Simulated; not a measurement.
A run for the program: U-CCSD(T)/cc-pVDZ on CH6GeO (SMILES [CH3][GeH2][OH]), a point of a bond scan (R = 0.866 Å). The run froze 16 orbitals, filled d shells among them.

Input for the program:
```yaml
crystal:
  periodic: [false, false, false]
  atoms:
    - {symbol: Ge, position_ang: [-0.09613981, 0.34000027, 0.08423690]}
    - {symbol: C, position_ang: [1.65913605, -0.52982776, 0.11738673]}
    - {symbol: O, position_ang: [-1.33293582, -0.80132518, -0.55358227]}
    - {symbol: H, position_ang: [-0.14480260, 1.51236936, -0.90726251]}
    - {symbol: H, position_ang: [-0.51197680, 0.79413728, 1.50267661]}
    - {symbol: H, position_ang: [1.64843342, -1.37892708, 0.80094309]}
    - {symbol: H, position_ang: [2.42394875, 0.17363483, 0.44922250]}
    - {symbol: H, position_ang: [1.91366738, -0.88400658, -0.88097738]}
    - {symbol: H, position_ang: [-1.52300705, -1.43701605, 0.00238078]}
basis:
  gaussian:
    orbitals: cc-pVDZ
correlation: {method: ccsd_t, electrons: outside_noble_gas}
scf: {omitted_lower_state_checks: [cluster_reference]}
magnetization: {spin_polarized: true, initial_magnetization: 0}
```

Q: What total energy does the run end on?

A: -2192.0580 hartree (reference determinant -2191.5726, T1 diagnostic 0.010).

Q: How many basis functions does it have, and what does it roughly cost on one machine?

A: 85 functions; about 13 core-seconds (a rough figure).
